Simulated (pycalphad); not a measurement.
Effect of Zn content in Cu-Zn

Computed with pycalphad from the COST 507 light-alloy database (1999), at 1 atm. No gas phase is included, though pure Zn would boil below 1349 K. These are 1990s assessments: newer ones move some temperatures and phases. Phase fractions are per mole of atoms. Diffusion is slow at the low end, where real alloys seldom reach equilibrium.

### Question
One of these alloys has its liquidus at 1319 K, its solidus at 1306 K, and holds fcc 1.00 at 675 K. Which?
A. Cu-10Zn (at.%)
B. Cu-30Zn (at.%)
C. Cu-2.5Zn (at.%)
D. Cu-7.5Zn (at.%)

### Answer
A, Cu-10Zn (at.%). The others: Cu-2.5Zn (at.%), liquidus 1349, solidus 1346; Cu-7.5Zn (at.%), liquidus 1330, solidus 1320; Cu-30Zn (at.%), liquidus 1219, solidus 1188
